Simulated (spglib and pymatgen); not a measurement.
Space group Pbam (No. 55); a = 7.060 Å, b = 8.462 Å, c = 5.846 Å, α = 90.00°, β = 90.00°, γ = 90.00°

| atom | site | symmetry | x | y | z |
|---|---|---|---|---|---|
| Yb | 4g | ..m | 0.1272 | 0.1701 | 0.0000 |
| Mn | 4f | ..2 | 0.0000 | 0.5000 | 0.2457 |
| Mn | 4h | ..m | 0.4089 | 0.3473 | 0.5000 |
| O | 8i | 1 | 0.3889 | 0.2064 | 0.2475 |
| O | 4e | ..2 | 0.0000 | 0.0000 | 0.2874 |
| O | 4h | ..m | 0.1534 | 0.4127 | 0.5000 |
| O | 4g | ..m | 0.1650 | 0.4446 | 0.0000 |

Primitive lattice vectors (Å):
```
7.0602  0.0000  0.0000
0.0000  8.4623  0.0000
0.0000  0.0000  5.8462
```

### Question
Compute the reciprocal basis b1, b2, b3 (a_i·b_j = 2π δ_ij).

### Answer
rows in 1/Å:
```
0.8899  0.0000  0.0000
0.0000  0.7425  0.0000
0.0000  0.0000  1.0748
```

Zone volume 0.7102 Å⁻³.

### Question
How many irreducible k-points remain of a Γ-centred 6×4×6 mesh, with time reversal?

### Answer
48 of 144.

The structure is the DFT-relaxed one (GGA, GGA+U or r2SCAN) of Materials Project entry mp-704504. (spglib and pymatgen; tolerance 0.01 Å.)
